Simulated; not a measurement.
# S on Fe(110): change of the work function, part 2 of 5

Wanted: Δφ(θ) for S/Fe(110), starting from the longbridge site.

Plane-wave DFT, RPBE, built-in PAW (the session's first sound run).

So far, work function, upper face (eV): step 2 (the clean slab) 4.58.

## (3) The covered slab, k-mesh 7×7×1, coverage 0.25 ML

System of this step: Fe16S (S/Fe(110)). The cell holds 17 atoms: 16 Fe and 1 S. Its edges and angles: a = 4.971 Å, b = 4.971 Å, c = 26.134 Å, α = 90.0°, β = 90.0°, γ = 70.5°. Vacuum lies along c.

The clean slab as it ended is repeated in the plane and the adsorbate is set on one face; the cell's size fixes the coverage, and the k-mesh shrinks with it to keep the sampling density about even. Adsorbate and upper layers relax, since the dipole depends on the height.

input.yaml reads:

```yaml
crystal:
  lattice:
    - [4.058792924, -2.87, 0.0]
    - [4.058792924, 2.87, 0.0]
    - [0.0, 0.0, 26.1336229622]
  atoms:
    - { symbol: Fe, position: [0.0, 0.0, 0.3443839384], spin: 2.7 }
    - { symbol: Fe, position: [0.25, 0.25, 0.4220385546], spin: 2.49 }
    - { symbol: Fe, position: [0.0, 0.0, 0.500591365], spin: 2.48 }
    - { symbol: Fe, position: [0.25, 0.25, 0.5778205614], spin: 2.69 }
    - { symbol: Fe, position: [0.0, 0.5, 0.3443839384], spin: 2.7 }
    - { symbol: Fe, position: [0.25, 0.75, 0.4220385546], spin: 2.49 }
    - { symbol: Fe, position: [0.0, 0.5, 0.500591365], spin: 2.48 }
    - { symbol: Fe, position: [0.25, 0.75, 0.5778205614], spin: 2.69 }
    - { symbol: Fe, position: [0.5, 0.0, 0.3443839384], spin: 2.7 }
    - { symbol: Fe, position: [0.75, 0.25, 0.4220385546], spin: 2.49 }
    - { symbol: Fe, position: [0.5, 0.0, 0.500591365], spin: 2.48 }
    - { symbol: Fe, position: [0.75, 0.25, 0.5778205614], spin: 2.69 }
    - { symbol: Fe, position: [0.5, 0.5, 0.3443839384], spin: 2.7 }
    - { symbol: Fe, position: [0.75, 0.75, 0.4220385546], spin: 2.49 }
    - { symbol: Fe, position: [0.5, 0.5, 0.500591365], spin: 2.48 }
    - { symbol: Fe, position: [0.75, 0.75, 0.5778205614], spin: 2.69 }
    - { symbol: S, position: [0.0, 0.0, 0.6556160616] }
magnetization:
  spin_polarized: true
kpoints:
  mp_grid: { grid: [7, 7, 1] }
hamiltonian:
  xc: rpbe
scf:
  occupations: { method: fermi_dirac, width: 0.1 }
  convergence: { dr2_threshold: 1.0e-08 }
efield:
  axis: 3
  dipole_correction: true
  ramp_position: 0.97
  ramp_width: 0.06
relax:
  f_tol: 0.02
  max_steps: 60
  constraints: [{ sites: [0, 1, 4, 5, 8, 9, 12, 13] }]
output:
  bader: true
  dos: { projected: true, e_range: [-8, 4] }
  write_potential: true
  write_density: true
  volumetric_format: npy
  elf: true
```

Started as:

```sh
dft run input.yaml --threads 4 --pin off --max-ram 12288MiB --backend cpu --events-out ev --progress --plain --runs-dir out
```

Numbers of over 12 decimals in the logs are rounded to 6 here.

The program printed:

```text
[...]
Crystal: 17 atoms, lattice volume = 608.847 Å³
Basis set: ecut = 420 eV, 11979 PW (Γ), exchange–correlation on 72×72×360 points (8 copies of the dense FFT grid, shifted against one another)
Bands: 183, of which v1, the nominal top of the filled ones, is band 131 counted from 1 (130 counted from 0)
Symmetry: 4 space group operations
k-points: 16 of 49
[...]
Starting moments: Σ|m| = 41.44 μB on 16 of 17 sites
[...]
SCF iter   1: F=—  HF=-72661.718443 eV  |F-HF|=—  |Δ(HF+E_count)|=         —  Δρ=3.85e-2 (↑1.32e-2 ↓3.85e-2)  dr2=3.53e1  dr2_m=1.85e0  M=39.919 μB ∫|m|=40.586 μB  β_m=1.00  ethr=3.10e-3  p=-0.000 e·Å  D=-9.64e-7 V/Å  ΔV_dip=0.00 eV  dr2_dipole=4.52e-2  V_vac-E_F(+/−)=7.42/7.42 eV  ⟨swp⟩=9.8  Hψ=30392  notcnv=0  defer=356
[...]
SCF iter  17: F=-72665.626813 eV  HF=-72665.626813 eV  |F-HF|=3.14e-9  |Δ(HF+E_count)|=   4.66e-9  Δρ=3.83e-7 (↑3.36e-7 ↓3.83e-7)  dr2=4.64e-9  dr2_m=5.68e-11  M=41.064 μB ∫|m|=43.053 μB  ethr=1.91e-12  p=-0.144 e·Å  D=-4.29e-2 V/Å  ΔV_dip=1.12 eV  dr2_dipole=1.67e-10  V_vac-E_F(+/−)=5.69/4.57 eV  ⟨swp⟩=14.7  Hψ=42440  notcnv=0
SCF 1 converged in 17 iterations: F = -72665.626813 eV  dr2 = 4.64e-9
[...]
relax step   1: F+E_penalty+E_count = -72665.62681310 eV  Δ(F+E_penalty+E_count) = +0.000e0 eV  max|allowed force component| = 3.092e0 eV/Å  Δτ_max = 0.0000 Å  (17 SCF iters, accepted)
[...]
SCF iter  13: F=-72666.183836 eV  HF=-72666.183836 eV  |F-HF|=4.37e-9  |Δ(HF+E_count)|=   9.28e-9  Δρ=3.41e-7 (↑3.41e-7 ↓2.60e-7)  dr2=3.29e-9  dr2_m=2.00e-10  M=40.794 μB ∫|m|=42.830 μB  ethr=3.82e-12  p=-0.102 e·Å  D=-3.03e-2 V/Å  ΔV_dip=0.79 eV  dr2_dipole=5.00e-10  V_vac-E_F(+/−)=5.37/4.58 eV  ⟨swp⟩=13.0  Hψ=37903  notcnv=0
SCF 2 converged in 13 iterations: F = -72666.183836 eV  dr2 = 3.29e-9
relax step   2: F+E_penalty+E_count = -72666.18383614 eV  Δ(F+E_penalty+E_count) = -5.570e-1 eV  max|allowed force component| = 1.968e0 eV/Å  Δτ_max = 0.1917 Å  (13 SCF iters, accepted)
SCF iter   1: F=—  HF=-72666.464994 eV  |F-HF|=—  |Δ(HF+E_count)|=         —  Δρ=4.75e-3 (↑4.75e-3 ↓3.86e-3)  dr2=1.68e-1  dr2_m=8.36e-2  M=40.383 μB ∫|m|=42.498 μB  β_m=1.00  ethr=6.87e-4  p=-0.102 e·Å  D=-3.03e-2 V/Å  ΔV_dip=0.79 eV  dr2_dipole=4.72e-2  V_vac-E_F(+/−)=5.35/4.56 eV  ⟨swp⟩=4.9  Hψ=15026  notcnv=0  defer=630
[...]
SCF iter  14: F=-72666.444672 eV  HF=-72666.444672 eV  |F-HF|=1.34e-9  |Δ(HF+E_count)|=   6.59e-9  Δρ=2.58e-7 (↑2.58e-7 ↓2.19e-7)  dr2=2.09e-9  dr2_m=4.84e-11  M=40.459 μB ∫|m|=42.548 μB  ethr=1.83e-12  p=-0.065 e·Å  D=-1.93e-2 V/Å  ΔV_dip=0.50 eV  dr2_dipole=4.81e-10  V_vac-E_F(+/−)=5.08/4.58 eV  ⟨swp⟩=12.9  Hψ=38005  notcnv=0
SCF 3 converged in 14 iterations: F = -72666.444672 eV  dr2 = 2.09e-9
[...]
relax step   3: F+E_penalty+E_count = -72666.44467234 eV  Δ(F+E_penalty+E_count) = -2.608e-1 eV  max|allowed force component| = 3.112e-1 eV/Å  Δτ_max = 0.1949 Å  (14 SCF iters, accepted)
[...]
relax step   4: F+E_penalty+E_count = -72666.47752838 eV  Δ(F+E_penalty+E_count) = -3.286e-2 eV  max|allowed force component| = 9.789e-2 eV/Å  Δτ_max = 0.0850 Å  (14 SCF iters, accepted)
SCF iter   1: F=—  HF=-72666.477707 eV  |F-HF|=—  |Δ(HF+E_count)|=         —  Δρ=6.58e-4 (↑4.27e-4 ↓6.58e-4)  dr2=1.60e-3  dr2_m=1.32e-3  M=40.278 μB ∫|m|=42.355 μB  β_m=1.00  ethr=1.02e-5  p=-0.058 e·Å  D=-1.72e-2 V/Å  ΔV_dip=0.45 eV  dr2_dipole=1.83e-4  V_vac-E_F(+/−)=5.03/4.58 eV  ⟨swp⟩=2.9  Hψ=11744  notcnv=0  defer=641
[...]
SCF iter  11: F=-72666.479264 eV  HF=-72666.479264 eV  |F-HF|=2.07e-9  |Δ(HF+E_count)|=   4.38e-9  Δρ=3.30e-7 (↑3.30e-7 ↓2.88e-7)  dr2=3.01e-9  dr2_m=1.00e-10  M=40.282 μB ∫|m|=42.358 μB  ethr=1.00e-12  p=-0.058 e·Å  D=-1.71e-2 V/Å  ΔV_dip=0.45 eV  dr2_dipole=2.18e-10  V_vac-E_F(+/−)=5.02/4.58 eV  ⟨swp⟩=9.6  Hψ=37038  notcnv=0
SCF 5 converged in 11 iterations: F = -72666.479264 eV  dr2 = 3.01e-9
relax step   5: F+E_penalty+E_count = -72666.47926422 eV  Δ(F+E_penalty+E_count) = -1.736e-3 eV  max|allowed force component| = 8.191e-3 eV/Å  Δτ_max = 0.0143 Å  (11 SCF iters, accepted)
NSCF: frozen V_eff on 16 k-points
[...]
SCF converged after 11 iterations
Magnetization: 40.2822 μB (151.1411 up, 110.8589 down)
Absolute magnetization: 42.3589 μB (∫|ρ↑−ρ↓|, with the PAW one-centre terms)
[...]
Per-site moments (μB) at R_I (Å): [(2.709024, 1.025266), (2.486304, 1.025266), (2.520923, 1.025287), (2.674045, 1.018412), (2.695562, 1.025266), (2.496894, 1.025266), (2.496419, 1.025287), (2.256025, 0.908941), (2.695562, 1.025266), (2.496894, 1.025266), (2.496419, 1.025287), (2.256025, 0.908941), (2.689077, 1.025266), (2.486304, 1.025266), (2.339702, 0.994776), (2.674045, 1.018412), (0.000806978, 0.908941)]
Free energy (F): -72666.479264 eV
[...]
Internal energy: -72665.939947 eV  (E = F + TS)
E sigma→0 (E₀):  -72666.209606 eV
Entropy (-TS):   -0.539317 eV (-31.725 meV/atom)
Fermi energy:    2.680133 eV
Dipole field:    D = -0.017115 V/Å  (p = -0.057586 e·Å, saw-weighted, corrected)
Work function:   Φ+ = 5.0251 eV   Φ− = 4.5778 eV
[...]
--- Forces (eV/Å), atoms counted from 1 ---
  atom   1  Fe     0.00000000     0.00000000     0.00663030
  atom   2  Fe     0.00824827     0.00000000     0.03313167
  atom   3  Fe     0.00000000     0.00000000     0.00072529
  atom   4  Fe    -0.00819096     0.00000000     0.00454295
  atom   5  Fe     0.00000000     0.00000000     0.03668815
  atom   6  Fe     0.00000000     0.03675193    -0.09496495
  atom   7  Fe     0.00000000     0.00000000    -0.00217738
  atom   8  Fe     0.00000000     0.00178913    -0.00651744
  atom   9  Fe     0.00000000    -0.00000000     0.03668815
  atom  10  Fe     0.00000000    -0.03675193    -0.09496495
  atom  11  Fe     0.00000000    -0.00000000    -0.00217738
  atom  12  Fe     0.00000000    -0.00178913    -0.00651744
  atom  13  Fe     0.00000000     0.00000000     0.04321769
  atom  14  Fe    -0.00824827     0.00000000     0.03313167
  atom  15  Fe     0.00000000     0.00000000     0.00371511
  atom  16  Fe     0.00819096     0.00000000     0.00454295
  atom  17  S      0.00000000     0.00000000     0.00431690
  max |Σ_I F_I| component: 1.13e-5 eV/Å
--- Band table (eV; the first three rows and the last of 32) ---
  k-point 0 ↑: bands = [... 127 lower, 1.5130, 1.5272, 1.5383, 1.5505, 1.5650, 1.6443, 1.7108, 1.7478, ... 48 higher]
  k-point 1 ↑: bands = [... 127 lower, 1.4910, 1.5095, 1.5347, 1.5486, 1.5563, 1.5974, 1.6374, 1.6656, ... 48 higher]
  k-point 2 ↑: bands = [... 127 lower, 1.4498, 1.4619, 1.4897, 1.5059, 1.5470, 1.5537, 1.5720, 1.6263, ... 48 higher]
  k-point 15 ↓: bands = [... 127 lower, 3.7687, 3.7740, 3.8791, 3.9245, 3.9292, 3.9486, 4.1060, 4.1946, ... 48 higher]
--- Relaxed structure (5 steps of the walk, 5 accepted, 0 SCFs on fresh bases) ---
  F+E_penalty+E_count = -72666.47926422 eV   max|allowed force component| = 8.191e-3 eV/Å
  atoms:
    - { symbol: Fe, position: [0.0, 0.0, 0.3443839384] }
    - { symbol: Fe, position: [0.25, 0.25, 0.4220385546] }
    - { symbol: Fe, position: [0.0, 0.0, 0.500382] }
    - { symbol: Fe, position: [0.244145, 0.244145, 0.579826] }
    - { symbol: Fe, position: [0.0, 0.5, 0.3443839384] }
    - { symbol: Fe, position: [0.250000, 0.75, 0.4220385546] }
    - { symbol: Fe, position: [0.0, 0.5, 0.500995] }
    - { symbol: Fe, position: [0.267870, 0.732130, 0.576769] }
    - { symbol: Fe, position: [0.5, 0.0, 0.3443839384] }
    - { symbol: Fe, position: [0.75, 0.250000, 0.4220385546] }
    - { symbol: Fe, position: [0.5, 0.0, 0.500995] }
    - { symbol: Fe, position: [0.732130, 0.267870, 0.576769] }
    - { symbol: Fe, position: [0.5, 0.5, 0.3443839384] }
    - { symbol: Fe, position: [0.750000, 0.750000, 0.4220385546] }
    - { symbol: Fe, position: [0.5, 0.5, 0.499854] }
    - { symbol: Fe, position: [0.755855, 0.755855, 0.579826] }
    - { symbol: S, position: [0.0, 0.0, 0.637165] }
--- Bader charges: 17 sites ---
  site symbol  charge [e]  shift [e]    m [muB]
     0     Fe     -0.0192     0.0001     2.7476
     1     Fe      0.0216     0.0001     2.4227
     2     Fe      0.0391     0.0001     2.4601
     3     Fe      0.2188     0.0008     2.6910
     4     Fe     -0.0219     0.0001     2.7321
     5     Fe      0.0177     0.0001     2.4323
     6     Fe      0.0346     0.0001     2.4373
     7     Fe      0.1260     0.0012     2.2942
     8     Fe     -0.0218     0.0001     2.7321
     9     Fe      0.0177     0.0001     2.4323
    10     Fe      0.0346     0.0001     2.4373
    11     Fe      0.1260     0.0012     2.2942
    12     Fe     -0.0175     0.0001     2.7173
    13     Fe      0.0217     0.0001     2.4227
    14     Fe     -0.0413     0.0004     2.2826
    15     Fe      0.2188     0.0008     2.6910
    16      S     -0.7550     0.0039     0.0553
  estimated error of the sums over rays = 6.3e-4 e
```

It took 18 min on 4 threads of Arm Neoverse V1, shared host; peak memory 4.5 GiB.

Step by step:

| step | energy less that of the first step (eV) | largest force component (eV/Å) |
| --- | --- | --- |
| 1 | 0.0000 | 3.0924 |
| 2 | -0.5570 | 1.9679 |
| 3 | -0.8179 | 0.3112 |
| 4 | -0.8507 | 0.0979 |
| 5 | -0.8525 | 0.0082 |

Forces are held to the 4 operations that the run works with; a distortion that breaks them can't arise in this run.

The atoms that moved most (Å):

```
atom      dx      dy      dz  length
 S17   0.000   0.000  -0.482   0.482
 Fe8   0.000  -0.103  -0.027   0.106
Fe12   0.000   0.103  -0.027   0.106
Fe16   0.048   0.000   0.052   0.071
 Fe4  -0.048   0.000   0.052   0.071
Fe15   0.000   0.000  -0.019   0.019
 Fe7   0.000   0.000   0.011   0.011
Fe11   0.000   0.000   0.011   0.011
```

Final coordinates:

```xyz
17
Lattice="4.0588 -2.8700 0.0000 4.0588 2.8700 0.0000 0.0000 0.0000 26.1336" Properties=species:S:1:pos:R:3
Fe    0.0000    0.0000    9.0000
Fe    2.0294    0.0000   11.0294
Fe    0.0000    0.0000   13.0768
Fe    1.9819    0.0000   15.1530
Fe    2.0294    1.4350    9.0000
Fe    4.0588    1.4350   11.0294
Fe    2.0294    1.4350   13.0928
Fe    4.0588    1.3324   15.0731
Fe    2.0294   -1.4350    9.0000
Fe    4.0588   -1.4350   11.0294
Fe    2.0294   -1.4350   13.0928
Fe    4.0588   -1.3324   15.0731
Fe    4.0588    0.0000    9.0000
Fe    6.0882    0.0000   11.0294
Fe    4.0588    0.0000   13.0630
Fe    6.1357    0.0000   15.1530
S     0.0000    0.0000   16.6514
```

Numbers from this step:

```yaml
energy_at_zero_smearing: -72666.2096 eV
total_moment: 40.28 μB
work_function_upper_face: 5.025 eV
work_function_lower_face: 4.578 eV
dipole_along_the_normal: -0.05759 e·Å
step_between_the_vacuum_levels: 0.4473 eV
```

Running mean over 2.029 Å of the planar mean; the ramp of the sawtooth is left out. The electron's electrostatic potential energy less the Fermi level by z:

z (Å), electron's electrostatic potential energy less the Fermi level (eV) and a bar from the least value:
```
        4       4.58 #############################
        5       4.57 #############################
        6       4.50 #############################
        7       3.73 ###########################
        8      -3.32 #############
        9      -9.51 #
       10      -9.56 #
       11      -9.52 #
       12      -9.29 #
       13      -9.51 #
       14      -9.56 #
       15      -9.85 
       16      -6.58 #######
       17       1.04 ######################
       18       4.03 ############################
       19       4.97 ##############################
       20       5.02 ##############################
       21       5.02 ##############################
       22       5.02 ##############################
       23       5.02 ##############################
```

The density of states has structure finer than the step of the table below, so its rows give means over 0.25 eV, whole bins alone (the curve runs from -8 to 1.98 eV). Peaks (eV: height): total -3.310: 35.8, -3.220: 31.5, -2.470: 34.7, -1.350: 55.4, -1.110: 69.7, -0.390: 35.6, 1.950: 33.4; up -3.310: 30.8, -3.220: 28.3, -3.070: 24.5, -2.620: 25.9, -2.410: 24.6, -1.260: 38.9, -1.140: 43.2; down -1.350: 22.1, -1.110: 29.7, -0.930: 24.4, -0.660: 23.9, 1.500: 25.8, 1.770: 26.7, 1.950: 30.9.

The density of states by energy, zero at the Fermi level; means over each step; values in states/eV a cell:

```
energy (eV)  total     up    down
      -7.75  0.368  0.310  0.0575
      -7.50  0.936  0.469   0.467
      -7.25  0.995  0.504   0.492
      -7.00  0.994  0.514   0.480
      -6.75   1.07  0.568   0.506
      -6.50   1.79   1.17   0.625
      -6.25   2.25   1.15    1.10
      -6.00   2.68   1.62    1.05
      -5.75   2.86   1.36    1.51
      -5.50   2.75   1.26    1.49
      -5.25   4.80   3.86   0.943
      -5.00   5.40   4.24    1.15
      -4.75   10.2   7.07    3.09
      -4.50   12.2   9.22    3.00
      -4.25   16.2   11.5    4.75
      -4.00   17.1   13.8    3.22
      -3.75   14.4   11.0    3.38
      -3.50   14.4   10.3    4.10
      -3.25   26.6   22.5    4.10
      -3.00   25.5   19.9    5.65
      -2.75   25.6   20.9    4.78
      -2.50   31.1   21.9    9.22
      -2.25   23.4   15.0    8.36
      -2.00   19.6   10.5    9.10
      -1.75   23.8   17.0    6.79
      -1.50   36.5   25.3    11.2
      -1.25   53.9   34.9    19.0
      -1.00   50.9   30.9    20.0
      -0.75   33.3   14.9    18.4
      -0.50   30.4   14.1    16.3
      -0.25   27.2   12.8    14.4
       0.00   13.7   5.04    8.67
       0.25   10.4   2.99    7.44
       0.50   10.6   3.56    7.04
       0.75   12.3   2.65    9.62
       1.00   17.4   2.47    15.0
       1.25   20.5   2.98    17.5
       1.50   25.0   2.51    22.5
       1.75   26.9   3.12    23.7
```

Projected DOS per atom over height of the atomic layer and energy from the Fermi level. Layers: Fe4 Fe4 Fe4 Fe4 S from below.

Values in states/eV, 22 rows by 5 columns, each cell a mean:
```
1.79 1.72 1.69 1.53 0.31
1.27 1.10 1.22 1.53 0.26
0.95 0.63 0.68 1.10 0.27
0.70 0.44 0.46 0.68 0.34
1.23 0.86 0.82 1.02 0.49
1.97 1.93 1.85 1.71 0.43
2.48 3.21 2.97 2.17 0.40
2.62 2.51 2.70 2.74 0.31
1.58 0.95 1.05 1.55 0.33
1.89 1.33 1.36 1.65 0.58
1.62 1.46 1.54 1.53 0.62
1.51 1.66 1.59 1.43 0.66
0.81 0.80 0.89 0.86 1.05
0.82 1.09 0.95 0.78 1.98
0.43 0.62 0.64 0.67 1.86
0.19 0.25 0.28 0.47 1.23
0.13 0.18 0.17 0.20 0.36
0.12 0.15 0.16 0.15 0.19
0.09 0.14 0.15 0.09 0.10
0.03 0.10 0.10 0.03 0.02
0.03 0.10 0.09 0.02 0.02
0.01 0.04 0.03 0.01 0.01
```
Columns: height of the atomic layer (Å) from 9 to 16.7 (not evenly spaced); rows upwards: energy from the Fermi level (eV) from -7.96 to 1.95.

Projected DOS per atom, spin up over height of the atomic layer and energy from the Fermi level. Layers: Fe4 Fe4 Fe4 Fe4 S from below.

Ten even steps from '_' (0.00 states/eV) to '@' (2.03 states/eV), each cell a mean:
```
__________
__________
__________
________..
..::::::::
--++==--..
**@@@@++..
@@##%%@@__
++::::++__
##----**..
**++++**..
********..
--::----..
--====::..
..::::::++
____....==
________..
__________
__________
__________
__________
__________
```
Columns: height of the atomic layer (Å) from 9 to 16.7 (not evenly spaced); rows upwards: energy from the Fermi level (eV) from -7.96 to 1.95.

Projected DOS per atom, spin down over height of the atomic layer and energy from the Fermi level. Layers: Fe4 Fe4 Fe4 Fe4 S from below.

Ten even steps from '0' (0.00 states/eV) to '9' (1.67 states/eV), each cell a mean:
```
99981
65680
42350
31130
52230
75560
67660
35650
22331
23321
12211
11112
01104
00019
00015
00001
00000
00000
00000
00000
00000
00000
```
Columns: height of the atomic layer (Å) from 9 to 16.7 (not evenly spaced); rows upwards: energy from the Fermi level (eV) from -7.96 to 1.95.

Site moment by atom:

```
atom  site moment (μB)
 Fe1              2.71
 Fe2              2.49
 Fe3              2.52
 Fe4              2.67
 Fe5              2.70
 Fe6              2.50
 Fe7              2.50
 Fe8              2.26
 Fe9              2.70
Fe10              2.50
Fe11              2.50
Fe12              2.26
Fe13              2.69
Fe14              2.49
Fe15              2.34
Fe16              2.67
 S17              0.00
```

Spin density in the ca plane at fractional y = 0.000, with atoms of Fe and S within 0.2 Å of it.

Ten even steps from '0' (0.0 e/Å³) to '9' (5.4 e/Å³), each cell a mean:
```
00264000000001541000000000000000000000000000
00000000000000000000000000000000000000000000
00000000000000000000000000000000000000000000
00000000000000000000000000000000000000000000
00010000000000000000000000000000000000000000
00264000000001551000000000000000000000000000
00496100000002771000000000000000000000000000
00122000000001220000000000000000000000000000
00000000000000000000000000000000000000000000
00000000000000000000000000000000000000000000
00000000000000000000000000000000000000000000
00121000000001220000000000000000000000000000
00496100000002871000000000000000000000000000
```
Columns run along c (16.0 Å, from fractional 0.30 to 0.91 of the cell), rows up along a (5.0 Å). Atoms in or near the plane, at fractional coordinates: Fe at (0.34, 0.00), Fe at (0.50, 0.00), Fe at (0.34, 0.50), Fe at (0.50, 0.50), S at (0.64, 0.00).

ELF in the ca plane at fractional y = 0.000, with atoms of Fe and S within 0.2 Å of it. It is the smooth field of the valence electrons, not physical close to the nuclei.

Ten even steps from '0' (0.00) to '9' (0.92), each cell a mean:
```
12576323333324774133257625998631000000000000
11233133223322332232237889997420000000000000
22222333223432222333225788875210000000000000
22222233223432222333223445432100000000000000
11343233223322332233222221100000000000000000
12576323333324774133333210000000000000000000
13697323333325884233333210000000000000000000
12465223323323553233222210000000000000000000
22222233223322222333222333211000000000000000
33222343223433223333223567653100000000000000
22222233223322222333236889986410000000000000
12465223323313552132247767998521000000000000
13697323333325884123357403998631000000000000
```
Columns run along c (16.0 Å, from fractional 0.30 to 0.91 of the cell), rows up along a (5.0 Å). Atoms in or near the plane, at fractional coordinates: Fe at (0.34, 0.00), Fe at (0.50, 0.00), Fe at (0.34, 0.50), Fe at (0.50, 0.50), S at (0.64, 0.00).

Valence density in the ca plane at fractional y = 0.000, with atoms of Fe and S within 0.2 Å of it. It is the smooth field of the valence electrons, not physical close to the nuclei.

Ten steps, logarithmic in the rise over the least value, from '0' (0 e/Å³) to '9' (28 e/Å³), each cell a mean:
```
03798411111126885211112323310000000000000000
01354211111113542111112333210000000000000000
01121111111111211111111121100000000000000000
01121111111111211111111100000000000000000000
01454211111113553111111000000000000000000000
03798411111126885211110000000000000000000000
04898511111137996211110000000000000000000000
02576311111125774111110000000000000000000000
01232111111112331111111000000000000000000000
01111111111111111111111111000000000000000000
01232111111112331111112222100000000000000000
02576311111125774111112333210000000000000000
14898511111137996211113312320000000000000000
```
Columns run along c (16.0 Å, from fractional 0.30 to 0.91 of the cell), rows up along a (5.0 Å). Atoms in or near the plane, at fractional coordinates: Fe at (0.34, 0.00), Fe at (0.50, 0.00), Fe at (0.34, 0.50), Fe at (0.50, 0.50), S at (0.64, 0.00).

The relaxation took 5 steps and lowered the energy by 0.85 eV; the largest force on the free atoms ends at 0.0082 eV/Å.

By hand: a sheet of dipoles makes a step −p/(ε₀A) in the electron's potential. With e/ε₀ = 180.95 V·Å, p = -0.05759 e·Å and A = 23.30 Å², that is −180.95 × (-0.05759) / 23.30 = +0.447 eV, and the two vacuum levels of the run differ by +0.447 eV.

The covered face has 5.03 eV, +0.44 eV against the clean one; the bare back face has moved by -0.01 eV, a measure of how thin the slab is.

(Continued in part 3 of 5.)

[Logs are printed without paths, hosts, clocks, repeated set-up lines and the standing remarks that a program may print on its own settings, such as how far it seeks lower states.]

[Hosts, paths, dates, database ids (printed as entryN), source tags and the programs' standing remarks are cut or masked in the printed files.]

[Maps of the electrostatic potential energy from the program leave out the sawtooth potential of an applied field or a dipole correction, so their vacuum need not be flat; planar profiles and work functions include it.]
